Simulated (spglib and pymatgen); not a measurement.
Given:

```cif
data_Fe6Ge6Hf
_chemical_formula_sum 'Hf1 Fe6 Ge6'
_space_group_name_H-M_alt 'P 1'
_space_group_IT_number 1
_cell_length_a 5.04743
_cell_length_b 5.04743
_cell_length_c 8.14786
_cell_angle_alpha 90.000
_cell_angle_beta 90.000
_cell_angle_gamma 120.000
loop_
_space_group_symop_operation_xyz
  'x, y, z'
loop_
_atom_site_label
_atom_site_type_symbol
_atom_site_fract_x
_atom_site_fract_y
_atom_site_fract_z
_atom_site_occupancy
Hf1 Hf 0.00000 0.00000 0.00000 1
Fe1 Fe 0.00000 0.50000 0.24908 1
Fe2 Fe 0.00000 0.50000 0.75092 1
Fe3 Fe 0.50000 0.00000 0.24908 1
Fe4 Fe 0.50000 0.00000 0.75092 1
Fe5 Fe 0.50000 0.50000 0.24908 1
Fe6 Fe 0.50000 0.50000 0.75092 1
Ge1 Ge 0.00000 0.00000 0.65776 1
Ge2 Ge 0.00000 0.00000 0.34224 1
Ge3 Ge 0.66667 0.33333 0.00000 1
Ge4 Ge 0.33333 0.66667 0.00000 1
Ge5 Ge 0.66667 0.33333 0.50000 1
Ge6 Ge 0.33333 0.66667 0.50000 1
```

Q: Find the space group, the conventional cell and the occupied Wyckoff positions.

A: Hexagonal, point group 6/mmm, Pearson symbol hP13; the primitive cell holds 13 atoms. Sites, in one of the equivalent choices of origin:

Space group P6/mmm (No. 191); a = b = 5.047 Å, c = 8.148 Å, α = β = 90.00°, γ = 120.00°

```json
[
 {"atom": "Hf", "site": "1a", "symmetry": "6/mmm", "x": "0.0000", "y": "0.0000", "z": "0.0000"},
 {"atom": "Fe", "site": "6i", "symmetry": "2mm", "x": "0.5000", "y": "0.5000", "z": "0.2491"},
 {"atom": "Ge", "site": "2e", "symmetry": "6mm", "x": "0.0000", "y": "0.0000", "z": "0.3422"},
 {"atom": "Ge", "site": "2c", "symmetry": "-6m2", "x": "0.3333", "y": "0.6667", "z": "0.0000"},
 {"atom": "Ge", "site": "2d", "symmetry": "-6m2", "x": "0.3333", "y": "0.6667", "z": "0.5000"}
]
```

Coordinates from mp-19725 of the Materials Project (computed, not measured). By spglib and pymatgen, symprec 0.01 Å.
